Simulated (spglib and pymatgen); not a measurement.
Yb(SbS2)2: one structure

Yb(SbS2)2: orthorhombic, a = 11.5433 Å, b = 3.9546 Å, c = 14.2456 Å, α = 90.00°, β = 90.00°, γ = 90.00°.

**Question.** Compute d for (010) and (-1 0 2) and their interplanar angle.

**Answer.** d(010) = 3.955 Å, d(-1 0 2) = 6.062 Å, angle between normals 90.0°; both lie in the zone [201].

**Question.** Give the spacings of the planes (0 1 -1) and (312) and the angle between them.

**Answer.** d(0 1 -1) = 3.811 Å, d(312) = 2.572 Å, angle between normals 58.0°; both lie in the zone [1 -1 -1].

**Question.** Give the spacings of the planes (-1 0 2) and (2 0 -1) and the angle between them.

**Answer.** d(-1 0 2) = 6.062 Å, d(2 0 -1) = 5.349 Å, angle between normals 143.7°; both lie in the zone [010].

The structure is the DFT-relaxed one (GGA, GGA+U or r2SCAN) of Materials Project entry mp-1194386. Analysis: spglib and pymatgen, 0.01 Å.
